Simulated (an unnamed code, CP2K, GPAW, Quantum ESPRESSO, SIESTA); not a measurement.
**Code comparison for Sr2Si3Ni (P1, 6 atoms in the cell)**

Self-consistent single point.

```yaml
crystal:
  lattice:
    - [4.08263, 0.00000, 0.00000]
    - [-2.04131, 3.53566, 0.00000]
    - [0.00000, 0.00000, 9.33011]
  atoms:
    - { symbol: Sr, position: [0.34445, 0.65627, 0.23822] }
    - { symbol: Sr, position: [0.33786, 0.68801, 0.76913] }
    - { symbol: Si, position: [0.64975, 0.34153, 0.49019] }
    - { symbol: Si, position: [0.94964, 0.97239, 0.99550] }
    - { symbol: Si, position: [0.01984, 0.00806, 0.49820] }
    - { symbol: Ni, position: [0.69846, 0.33374, 0.00877] }
```

All programs got the same cell, k-point mesh and kind of occupations (in the unnamed code's words: kpoints.mp_grid.grid = 6 6 2; scf.occupations.method = gaussian; scf.occupations.width = 0.2 eV); potentials, basis and cutoffs are each program's usual ones.

```
code                                                                                                                                 model  pressure (GPa)  largest force (eV/Å)  k-points       cutoff
----------------  ------------------------------------------------------------------------------------------------------------------------  --------------  --------------------  --------  -----------
SIESTA            LDA PW92, numerical atomic orbitals DZP, PseudoDojo LDA standard norm-conserving potentials (rewritten from UPF to PSML)            1.48                 1.788        46  grid 300 Ry
unnamed                                                                                                LDA (PW92), PAW files made with PBE           -2.85                 1.627        40      default
CP2K                                                  LDA (Pade form), GPW, DZVP-MOLOPT-SR-GTH basis, GTH-PADE potentials (GTH_POTENTIALS)           -2.83                 1.586        40  grid 600 Ry
Quantum ESPRESSO                                                                       LDA (PZ), GBRV 1.5 ultrasoft (LDA) pseudopotentials           -2.84                 1.627        40        50 Ry
GPAW                                                                         LDA (Perdew-Wang 92), GPAW PAW datasets LDA (gpaw-data 1.0.1)           -2.49                 1.644        40       850 eV
```

Size of the force on each atom (eV/Å): Sizes of forces hide their directions.

```csv
code,Sr1,Sr2,Si3,Si4,Si5,Ni6
SIESTA,0.413,1.062,1.788,1.674,1.685,1.233
unnamed code,0.305,0.448,1.627,1.307,1.549,0.972
CP2K,0.316,0.443,1.586,1.285,1.511,0.948
Quantum ESPRESSO,0.302,0.451,1.627,1.311,1.550,0.977
GPAW,0.311,0.456,1.644,1.337,1.566,1.001
```

The spread over the programs that give each value: pressure within 4.33 GPa; largest force within 0.202 eV/Å.

The starting cell comes from a database of computed structures (which also holds hypothetical and non-ambient phases and stackings), without a prior relaxation at this level. Its atoms were displaced at random from the sites of space group no. 187. On the unnamed code's run: Spin polarisation is off. In the base run, forces exceed 1 eV/Å. Without a gap this mesh is coarse (it stands for a supercell whose shortest vector is 19 Å).

Question: Why do the programs differ, and what cannot be compared?

Answer: Differences of this kind can come from the potentials, where these differ, and from what each basis and cutoff leave unconverged. The valence holds different numbers of electrons (SIESTA 50, the unnamed code 50, CP2K 50, Quantum ESPRESSO 50, GPAW 48). The zero of total energies and Fermi levels follows the potentials and each program's conventions, so they are not compared here. SIESTA and CP2K use small atom-centred bases, whose incompleteness enters pressures, forces and empty levels differently from a plane-wave cutoff. The unnamed code's pressure is given at a fixed set of plane waves, as the other plane-wave codes print theirs. The same LDA comes in different parametrisations, which differ slightly. The programs reduce the same mesh by symmetry to different extents, which changes the work and not the result. In the pressure, SIESTA (by 4.32) lies more than 1 GPa from the median of the plane-wave programs. In the force vectors, SIESTA (by 0.640) lies more than 0.08 eV/Å from the median of the plane-wave programs.

The shared mesh is coarse (it stands for a supercell whose shortest vector is 19 Å), so the values are not converged in it.

Left out of this page: ABINIT and FLEUR (stopped by limits of time or memory).

Keys are those of the unnamed code.
